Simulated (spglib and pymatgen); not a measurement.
Here is the system:

```
BaIn4Ir
1.0
    8.68946     0.00000     0.00000
    0.00000     4.44415     0.00000
    0.00000     0.00000     8.02250
Ba In Ir
2 8 2
Direct
  0.25000   0.00000   0.60653
  0.75000   0.00000   0.39347
  0.25000   0.50000   0.94555
  0.75000   0.50000   0.05445
  0.57040   0.50000   0.70420
  0.42960   0.50000   0.29580
  0.92960   0.50000   0.70420
  0.07040   0.50000   0.29580
  0.00000   0.00000   0.00000
  0.50000   0.00000   0.00000
  0.75000   0.00000   0.81801
  0.25000   0.00000   0.18199
```

Question: Reduce this cell to its standard setting and name the space group.

Answer: Orthorhombic, point group mmm, Pearson symbol oP12; the primitive cell holds 12 atoms. Sites, in one of the equivalent choices of origin:

Space group Pmma (No. 51); a = 8.689 Å, b = 4.444 Å, c = 8.023 Å, α = β = γ = 90.00°

```tsv
atom	site	symmetry	x	y	z
Ba	2e	mm2	0.2500	0.0000	0.6065
In	2f	mm2	0.7500	0.5000	0.0544
In	4j	.m.	0.0704	0.5000	0.2958
In	2a	.2/m.	0.0000	0.0000	0.0000
Ir	2e	mm2	0.2500	0.0000	0.1820
```

The structure is the DFT-relaxed one (GGA, GGA+U or r2SCAN) of Materials Project entry mp-639150. Analysis: spglib and pymatgen, 0.01 Å.
